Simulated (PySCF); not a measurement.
FH₂SbTe₂, SMILES [Sb]([TeH])([F])[TeH]. Coordinates come from a B3LYP-D3(BJ)/def2-SVP optimisation. The def2 effective core potentials stand for the cores of Sb, Te; spin–orbit coupling is left out.

Problem. Give the equilibrium geometry at B3LYP-D3(BJ)/def2-SVP (PySCF confirms it by a frequency run) as Cartesian coordinates in Å. (Estimate from the structure and the level; the computed values follow.)

Solution. 
```xyz
6

Sb     0.0357    -0.5920     1.0695
F      0.2504    -2.4168     0.3857
Te     1.9396     0.6787    -0.5382
H      3.1702    -0.1297     0.2590
Te    -2.0197     0.3173    -0.5959
H     -3.0803     0.2814     0.6988
```
Charge 0, spin multiplicity 1.
